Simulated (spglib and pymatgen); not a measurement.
Film: SiPt5Pb, P4/mmm (No. 123), a = b = 4.0011 Å, c = 7.2129 Å, α = β = γ = 90.00°.

Substrate: Al2O3, R-3c, hexagonal axes (No. 167), a = b = 4.8050 Å, c = 13.1162 Å, α = β = 90.00°, γ = 120.00°; face (001).

Q: Find a small coincidence cell for low-index faces of SiPt5Pb on Al2O3 (001), and its misfit.

A: One answer among several that fit: lattice matching after Zur and McGill, cells up to 250 Å², about 3 % in length and 1 % in angle, strain as put on the film; geometry alone, chemistry at the interface ignored.

| film face | film meshes | substrate meshes | area (Å²) | side 1 (Å) | side 2 (Å) | angle (°) | strain 1 (%) | strain 2 (%) |
|---|---|---|---|---|---|---|---|---|
| (001) | none | – | – | – | – | – | – | – |
| (100) | none | – | – | – | – | – | – | – |
| (110) | 6 | 12 | 239.9 | 14.42 | 16.65 | 90.0 | -0.1 | -1.9 |
| (101) | 6 | 10 | 200.0 | 8.32 | 24.03 | 90.0 | +0.9 | +0.1 |

Al2O3: The structure is the DFT-relaxed one (GGA, GGA+U or r2SCAN) of Materials Project entry mp-1143.

The structure is the DFT-relaxed one (GGA, GGA+U or r2SCAN) of Materials Project entry mp-1025218. By spglib and pymatgen, symprec 0.01 Å.
